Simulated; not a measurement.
# Does the electron-affinity rule predict the gap of a two-layer stack? 7 stacks

Anderson's rule lines up two layers by their vacuum levels, so the stack's gap would be the smaller ionisation energy less the larger affinity. How near is that to a calculation of the stack itself?

How it was computed: unnamed code, plane waves with PAW datasets (the program's set soft_2), PBE with a dispersion term. Cell and atoms of each layer and stack are relaxed; single points with 18 Å of vacuum and a dipole correction give bands and vacuum levels. For the rule, the free layers' edges are taken on the faces that meet. The two layers of a stack share one relaxed lattice constant. IE and EA are the depths of the valence and conduction edges under the vacuum level. Type I has both edges on one layer, type II on different layers, and type III an overlap.

The runs side by side:

| lower layer | upper layer | IE, EA lower (eV) | IE, EA upper (eV) | type by the rule | gap by the rule (eV) | gap of the stack (eV) | strain lower, upper (%) |
| --- | --- | --- | --- | --- | --- | --- | --- |
| 2H-HfCl2 | 2H-MoSSe | 3.71, 2.75 | 5.23, 3.56 | II | 0.15 | 0.17 | −1.7, +1.4 |
| 2H-WS2 | 2H-WSSe | 5.69, 3.77 | 5.02, 3.23 | II | 1.25 | 1.06 | +0.9, −0.9 |
| F-AlN-H chair | honeycomb BP | 11.41, 8.35 | 5.11, 4.22 | III | none | none | +1.0, −0.7 |
| 2H-MoTe2 | alpha-Ga2S3 ferroelectric layer | 4.83, 3.64 | 5.34, 3.57 | I | 1.19 | 1.06 | +1.7, −1.2 |
| 1T-SbSBr | In2Se2 | 6.05, 4.64 | 5.99, 4.36 | II | 1.35 | 0.93 | +1.6, −0.8 |
| 1T-PtS2 | alpha-Ga2S3 ferroelectric layer | 6.36, 4.54 | 5.34, 3.57 | II | 0.80 | 0.79 | +1.0, −0.8 |
| 2H-WS2 | 2H-WSe2 | 5.69, 3.77 | 5.06, 3.40 | II | 1.29 | 0.98 | +1.8, −2.1 |

**Answer.** For the 6 stacks with a gap both by the rule and in the calculation, it misses by 0.18 eV on average; the stack's gap is the smaller in 5 of them, and 4 lie within 0.2 eV. Among these the largest miss is 1T-SbSBr under In2Se2, −0.42 eV (stack less rule), where the layers are strained by +1.6 and −0.8 %. Where the rule has the bands overlap (1 of 7), the calculation finds no gap either. Worked for the first row: the smaller ionisation energy, 3.71 eV, less the larger affinity, 3.56 eV, gives 0.15 eV. The rule leaves out strain, the dipole that forms at the contact and the mixing of the layers' orbitals.

Caveats: PBE gaps usually lie under quasiparticle gaps, and spin-orbit coupling and excitons are left out. The layers are built from prototypes, and no phonons were run to test their stability; OH-capped layers and open-shell layers run without spin are not listed. In the rows with elements from Sb on, spin-orbit coupling can change gaps by tenths of an eV. Janus layers lie with the first anion of their name on top; for α-M2X3 layers the polarisation points as built, and turning it over would change the edges. One stacking was run for each pair, and types within a tenth of an eV of a border are uncertain. The table is a selection: not every member that was run is listed.

Wall times in the study that this comes from, which may hold more runs than are used here (cutoff 420 eV), on shared hosts:

| run | level | formula | atoms | k-mesh | hardware | runs | wall time |
| --- | --- | --- | --- | --- | --- | --- | --- |
| cell relaxation | PBE-D3(BJ) | HfMoSeSCl2 | 6 | 12×12×1 | 2 threads of AMD EPYC (Zen 3) | 1 | 12 min |
| SCF, bands and DOS | PBE-D3(BJ) | HfMoSeSCl2 | 6 | 18×18×1 | 2 threads of AMD EPYC (Zen 3) | 1 | 96 s |
| SCF and bands | PBE-D3(BJ) | HfMoSeSCl2 | 6 | 18×18×1 | 2 threads of AMD EPYC (Zen 3) | 2 | 1.7 to 1.8 min each |
| cell relaxation | PBE-D3(BJ) | HfCl2; WS2; PtS2 | 3 | 12×12×1 | 2 threads of Arm Neoverse V2 | 3 | 24 to 59 s each |
| SCF, bands and DOS | PBE-D3(BJ) | HfCl2; WS2; PtS2 | 3 | 18×18×1 | 2 threads of Arm Neoverse V2 | 5 | 11 to 27 s each |
| SCF and bands | PBE-D3(BJ) | HfCl2; WS2; PtS2 | 3 | 18×18×1 | 2 threads of Arm Neoverse V2 | 9 | 11 to 19 s each |
| relaxation of atoms | PBE-D3(BJ) | HfCl2 | 3 | 12×12×1 | 2 threads of Arm Neoverse V2 | 2 | 13 s each |
| SCF and bands | PBE, spin-orbit | HfCl2 | 3 | 12×12×1 | 2 threads of Arm Neoverse V2 | 2 | 61 to 75 s each |
| cell relaxation | PBE-D3(BJ) | MoSeS; AlHNF | 3 to 4 | 12×12×1 | 2 threads of Intel Xeon 6975P-C (Granite Rapids) | 2 | 27 to 46 s each |
| SCF, bands and DOS | PBE-D3(BJ) | MoSeS; AlHNF | 3 to 4 | 18×18×1 | 2 threads of Intel Xeon 6975P-C (Granite Rapids) | 4 | 17 to 45 s each |
| SCF and bands | PBE-D3(BJ) | MoSeS; AlHNF | 3 to 4 | 18×18×1 | 2 threads of Intel Xeon 6975P-C (Granite Rapids) | 7 | 8.1 to 12 s each |
| SCF and bands | PBE, spin-orbit | MoSeS | 3 | 12×12×1 | 2 threads of Intel Xeon 6975P-C (Granite Rapids) | 2 | 27 s each |
| cell relaxation | PBE-D3(BJ) | W2SeS3; AlBPHNF | 6 | 12×12×1 | 2 threads of Arm Neoverse N1 | 2 | 2 to 5.2 min each |
| SCF, bands and DOS | PBE-D3(BJ) | W2SeS3; AlBPHNF | 6 | 18×18×1 | 2 threads of Arm Neoverse N1 | 3 | 65 s to 2 min each |
| SCF and bands | PBE-D3(BJ) | W2SeS3; AlBPHNF | 6 | 18×18×1 | 2 threads of Arm Neoverse N1 | 5 | 48 to 71 s each |
| cell relaxation | PBE-D4 | WSeS | 3 | 12×12×1 | 2 threads of Intel Xeon 6975P-C (Granite Rapids) | 1 | 30 s |
| SCF, bands and DOS | PBE-D4 | WSeS | 3 | 18×18×1 | 2 threads of Intel Xeon 6975P-C (Granite Rapids) | 2 | 21 s each |
| SCF and bands | PBE-D4 | WSeS | 3 | 18×18×1 | 2 threads of Intel Xeon 6975P-C (Granite Rapids) | 4 | 11 to 12 s each |
| relaxation of atoms | PBE-D4 | WSeS | 3 | 12×12×1 | 2 threads of Intel Xeon 6975P-C (Granite Rapids) | 2 | 9.1 to 9.2 s each |
| cell relaxation | PBE-D3(BJ) | various | 2 to 5 | 12×12×1 | 2 threads of Arm Neoverse V1 | 4 | 9.5 s to 2.4 min each |
| SCF, bands and DOS | PBE-D3(BJ) | various | 2 to 5 | 12×12×1 to 18×18×1 | 2 threads of Arm Neoverse V1 | 4 | 5.2 to 27 s each |
| SCF and bands | PBE-D3(BJ) | various | 2 to 5 | 12×12×1 to 18×18×1 | 2 threads of Arm Neoverse V1 | 8 | 5.6 to 30 s each |
| cell relaxation | PBE-D3(BJ) | Ga2Te2MoS3 | 8 | 12×12×1 | 4 threads of Intel Xeon at 2.70GHz | 1 | 4.7 min |
| SCF, bands and DOS | PBE-D3(BJ) | Ga2Te2MoS3 | 8 | 18×18×1 | 4 threads of Intel Xeon at 2.70GHz | 1 | 40 s |
| SCF and bands | PBE-D3(BJ) | Ga2Te2MoS3 | 8 | 18×18×1 | 4 threads of Intel Xeon at 2.70GHz | 2 | 45 to 46 s each |
| cell relaxation | PBE-D4 | Te2Mo | 3 | 12×12×1 | 2 threads of Arm Neoverse N1 | 1 | 96 s |
| SCF, bands and DOS | PBE-D4 | Te2Mo | 3 | 18×18×1 | 2 threads of Arm Neoverse N1 | 2 | 50 to 56 s each |
| SCF and bands | PBE-D4 | Te2Mo | 3 | 18×18×1 | 2 threads of Arm Neoverse N1 | 4 | 38 to 41 s each |
| cell relaxation | PBE-D3(BJ) | In2SbSe2SBr | 7 | 12×12×1 | 4 threads of Arm Neoverse N1 | 1 | 6.4 min |
| SCF, bands and DOS | PBE-D3(BJ) | In2SbSe2SBr | 7 | 12×12×1 | 4 threads of Arm Neoverse N1 | 2 | 65 to 68 s each |
| SCF and bands | PBE-D3(BJ) | In2SbSe2SBr | 7 | 12×12×1 | 4 threads of Arm Neoverse N1 | 4 | 49 to 51 s each |
| SCF and bands | PBE, spin-orbit | In2SbSe2SBr | 7 | 12×12×1 | 4 threads of Arm Neoverse N1 | 2 | 5.5 to 7.5 min each |
| cell relaxation | PBE-D3(BJ) | SbSBr | 3 | 12×12×1 | 4 threads of Arm Neoverse V1 | 1 | 33 s |
| SCF, bands and DOS | PBE-D3(BJ) | SbSBr | 3 | 12×12×1 | 4 threads of Arm Neoverse V1 | 2 | 10 to 11 s each |
| SCF and bands | PBE-D3(BJ) | SbSBr | 3 | 12×12×1 | 4 threads of Arm Neoverse V1 | 3 | 5.9 to 6.5 s each |
| relaxation of atoms | PBE-D3(BJ) | SbSBr | 3 | 12×12×1 | 4 threads of Arm Neoverse V1 | 2 | 6.9 to 7 s each |
| SCF and bands | PBE, spin-orbit | SbSBr | 3 | 12×12×1 | 4 threads of Arm Neoverse V1 | 2 | 28 to 36 s each |
| cell relaxation | PBE-D3(BJ) | Ga2PtS5 | 8 | 12×12×1 | 2 threads of Intel Xeon at 2.50GHz (Skylake/Cascade Lake) | 1 | 13 min |
| SCF, bands and DOS | PBE-D3(BJ) | Ga2PtS5 | 8 | 18×18×1 | 2 threads of Intel Xeon at 2.50GHz (Skylake/Cascade Lake) | 1 | 1.8 min |
| SCF and bands | PBE-D3(BJ) | Ga2PtS5 | 8 | 18×18×1 | 2 threads of Intel Xeon at 2.50GHz (Skylake/Cascade Lake) | 2 | 2 to 2.1 min each |
| cell relaxation | PBE-D3(BJ) | WSeS | 6 | 12×12×1 | 4 threads of Intel Xeon at 2.50GHz (Skylake/Cascade Lake) | 1 | 2.6 min |
| SCF, bands and DOS | PBE-D3(BJ) | WSeS | 6 | 18×18×1 | 4 threads of Intel Xeon at 2.50GHz (Skylake/Cascade Lake) | 1 | 33 s |
| SCF and bands | PBE-D3(BJ) | WSeS | 6 | 18×18×1 | 4 threads of Intel Xeon at 2.50GHz (Skylake/Cascade Lake) | 10 | 31 to 38 s each |
